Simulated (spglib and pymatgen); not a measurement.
```cif
data_F18Na6Ti3
_chemical_formula_sum 'Na6 Ti3 F18'
_space_group_name_H-M_alt 'P321'
_space_group_IT_number 150
_space_group_name_Hall 'P 3 2"'
_cell_length_a 9.13367
_cell_length_b 9.13367
_cell_length_c 5.03102
_cell_angle_alpha 90.000
_cell_angle_beta 90.000
_cell_angle_gamma 120.000
loop_
_atom_site_label
_atom_site_type_symbol
_atom_site_symmetry_multiplicity
_atom_site_Wyckoff_symbol
_atom_site_fract_x
_atom_site_fract_y
_atom_site_fract_z
_atom_site_occupancy
Na1 Na 3 e 0.00000 0.62833 0.00000 1
Na2 Na 3 f 0.70764 0.70764 0.50000 1
Ti1 Ti 2 d 0.33333 0.66667 0.49685 1
Ti2 Ti 1 a 0.00000 0.00000 0.00000 1
F1 F 6 g 0.47185 0.24836 0.29068 1
F2 F 6 g 0.11097 0.19449 0.21285 1
F3 F 6 g 0.13956 0.54785 0.28398 1
```

### Question
Treat the ions as point charges Na +1, Ti +4, F -1: what are the Madelung potentials and the lattice sum per formula unit?

### Answer
Ewald energy -128.30 eV per Na2TiF6 (-12379 kJ/mol). Potentials: Na (3e) -12.39 V, Na (3f) -11.87 V, Ti (2d) -37.68 V, Ti (1a) -37.57 V, F (6g at 0.472, 0.248, 0.291) 13.56 V, F (6g at 0.111, 0.194, 0.213) 13.74 V, F (6g at 0.140, 0.548, 0.284) 13.59 V (zero of potential: the cell average). This is the point-charge term alone, without repulsion, polarisation or covalency.

Structure: Materials Project mp-556024, relaxed with DFT. (spglib and pymatgen; tolerance 0.01 Å.)
